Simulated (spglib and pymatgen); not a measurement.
Space group Immm (No. 71); a = 5.1048 Å, b = 8.1120 Å, c = 26.4865 Å, α = β = γ = 90.00°

| atom | site | symmetry | x | y | z |
|---|---|---|---|---|---|
| Er | 4j | mm2 | 0.0000 | 0.5000 | 0.1674 |
| Er | 2c | mmm | 0.0000 | 0.0000 | 0.5000 |
| Fe | 4g | m2m | 0.0000 | 0.2514 | 0.0000 |
| Fe | 8k | -1 | 0.2500 | 0.2500 | 0.2500 |
| Fe | 8l | m.. | 0.0000 | 0.2518 | 0.3333 |
| Fe | 16o | 1 | 0.2502 | 0.2514 | 0.0832 |
| Ge | 4j | mm2 | 0.0000 | 0.5000 | 0.0556 |
| Ge | 4i | mm2 | 0.0000 | 0.0000 | 0.0556 |
| Ge | 4i | mm2 | 0.0000 | 0.0000 | 0.3880 |
| Ge | 4j | mm2 | 0.5000 | 0.0000 | 0.1105 |
| Ge | 4i | mm2 | 0.0000 | 0.0000 | 0.2774 |
| Ge | 4j | mm2 | 0.5000 | 0.0000 | 0.2211 |
| Ge | 4h | m2m | 0.5000 | 0.1545 | 0.0000 |
| Ge | 8l | m.. | 0.0000 | 0.1536 | 0.1666 |

Primitive lattice vectors (Å):
```
 -2.5524    4.0560   13.2433
  2.5524   -4.0560   13.2433
  2.5524    4.0560  -13.2433
```

Task: Give the reciprocal lattice vectors (with 2π) and the volume of the Brillouin zone.

Result: rows in 1/Å:
```
0.0000  0.7746  0.2372
1.2308  0.0000  0.2372
1.2308  0.7746  0.0000
```

Zone volume 0.4523 Å⁻³.

Task: Reduce the Γ-centred 8×8×8 Monkhorst–Pack mesh by symmetry and time reversal: how many points are left?

Result: 95 of 512.

The structure is the DFT-relaxed one (GGA, GGA+U or r2SCAN) of Materials Project entry mp-1202201. Analysis: spglib and pymatgen, 0.01 Å.
